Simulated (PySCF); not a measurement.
p-xylylene (C8H8), SMILES C=c1ccc(=C)cc1.

Coordinates come from a B3LYP-D3(BJ)/def2-SVP optimisation.

These are PySCF 2.14.0 with TDA-PBE/def2-SVPD values and carry that method's errors.

Vertical excitations. Gas-phase values at a fixed geometry. State labels are in the subgroup D2h.

Computed UV-visible absorptions:
```csv
state,symmetry,energy (eV),λ (nm),f,main pairs
S1,B3g,4.00,310,0.000,"HOMO→LUMO+1 56 %, HOMO−1→LUMO 44 %"
S2,B3g,4.56,272,0.000,"HOMO−1→LUMO 53 %, HOMO→LUMO+1 43 %"
S3,B1u,4.62,269,0.898,"HOMO→LUMO 75 %, HOMO−1→LUMO+1 18 %"
S4,Ag,5.11,242,0.000,"HOMO→LUMO+2 53 %, HOMO−2→LUMO 46 %"
S5,B1g,5.23,237,0.000,HOMO−3→LUMO 100 %
S6,B3u,5.43,228,0.002,HOMO→LUMO+3 100 %
T1,B1u,1.87,664,0,HOMO→LUMO 99 %
T2,B3g,3.52,353,0,"HOMO−1→LUMO 58 %, HOMO→LUMO+1 40 %"
```
Triplets are in the Tamm–Dancoff approximation.
